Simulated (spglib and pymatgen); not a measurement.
Eu₃InO structure problem

```cif
data_Eu3InO
_chemical_formula_sum 'Eu3 In1 O1'
_space_group_name_H-M_alt 'Pm-3m'
_space_group_IT_number 221
_space_group_name_Hall '-P 4 2 3'
_cell_length_a 5.05264
_cell_length_b 5.05264
_cell_length_c 5.05264
_cell_angle_alpha 90.000
_cell_angle_beta 90.000
_cell_angle_gamma 90.000
loop_
_atom_site_label
_atom_site_type_symbol
_atom_site_symmetry_multiplicity
_atom_site_Wyckoff_symbol
_atom_site_fract_x
_atom_site_fract_y
_atom_site_fract_z
_atom_site_occupancy
Eu1 Eu 3 c 0.00000 0.50000 0.50000 1
In1 In 1 a 0.00000 0.00000 0.00000 1
O1 O 1 b 0.50000 0.50000 0.50000 1
```

### Question
Compute the powder pattern for Cu Kα radiation (λ = 1.54184 Å).

### Answer
Simulated powder pattern, Cu Kα, λ = 1.54184 Å (kinematic, ideal powder, no thermal factors, no anomalous dispersion; the 30 strongest lines at most, above 1 %, up to 2θ = 90°):

```
2θ (°)  d (Å)  I/Imax (%)    hkl
------  -----  ----------  -----
17.55   5.053         2.6  (100)
30.65   2.917         100  (111)
35.54   2.526          57  (200)
39.90   2.260         1.3  (210)
51.13   1.786          40  (220)
60.80   1.523          43  (311)
63.81   1.459          13  (222)
75.22   1.263         6.2  (400)
83.38   1.159          18  (331)
86.05   1.130          18  (420)
```

Structure: Materials Project mp-1069296, relaxed with DFT. By spglib and pymatgen, symprec 0.01 Å.
